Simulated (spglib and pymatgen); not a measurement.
Al$_{2}$Zn(SeS)$_{2}$ in C2

Space group C2 (No. 5); a = 7.688 Å, b = 10.681 Å, c = 5.492 Å, α = γ = 90.00°, β = 134.08°

```csv
atom,site,symmetry,x,y,z
Al,2a,2,0.0000,0.5049,0.0000
Al,2b,2,0.5000,0.2446,0.5000
Zn,2a,2,0.0000,0.0042,0.0000
Se,4c,1,0.2319,0.3684,0.4882
S,4c,1,0.2637,0.1298,0.0122
```

Q: Generate every atomic position in the conventional cell.

A: 14 atoms, in fractional coordinates:

```
atom       x       y       z
----  ------  ------  ------
Al    0.0000  0.5049  0.0000
Al    0.5000  0.0049  0.0000
Al    0.0000  0.7446  0.5000
Al    0.5000  0.2446  0.5000
Zn    0.0000  0.0042  0.0000
Zn    0.5000  0.5042  0.0000
Se    0.2319  0.3684  0.4882
Se    0.2681  0.8684  0.5118
Se    0.7319  0.8684  0.4882
Se    0.7681  0.3684  0.5118
S     0.2363  0.6298  0.9878
S     0.2637  0.1298  0.0122
S     0.7363  0.1298  0.9878
S     0.7637  0.6298  0.0122
```

The structure is the DFT-relaxed one (GGA, GGA+U or r2SCAN) of Materials Project entry mp-1228479. Analysis: spglib and pymatgen, 0.01 Å.
